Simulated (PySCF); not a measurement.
Gas-phase reaction: SnH₃F + F → SnF₂ + 3 H

Method: PySCF energies plus ideal-gas RRHO corrections (1 bar). † marks an energy on the PBE0/def2-TZVP geometry and frequencies; other levels use their own. Open shells (unrestricted): F (multiplicity 2), H (multiplicity 2); the rest are closed-shell singlets. Spin-orbit splitting is ignored; it lowers the true energy and changes the entropy of F. B3LYP is the form with VWN-RPA correlation. Sn: scalar-relativistic def2 core potential, no spin-orbit coupling. SnH₃F: computed as isolated molecules; such fragments, hydroxides, amides, oligomers or adducts are transient or little studied in the gas.

B3LYP/def2-TZVP† gives ΔH°(298 K) = 200 kJ.

Task: What do BLYP/def2-TZVP†, r2SCAN/def2-TZVP†, PBE0/def2-TZVP give?

Result: BLYP/def2-TZVP†: 158 kJ; r2SCAN/def2-TZVP†: 198 kJ; PBE0/def2-TZVP: 197 kJ. For scale, ΔH°(298 K) is 200 kJ at this level, 211 kJ at ωB97M-V/def2-TZVP†, and runs from 149 to 233 kJ over the 18 levels computed.
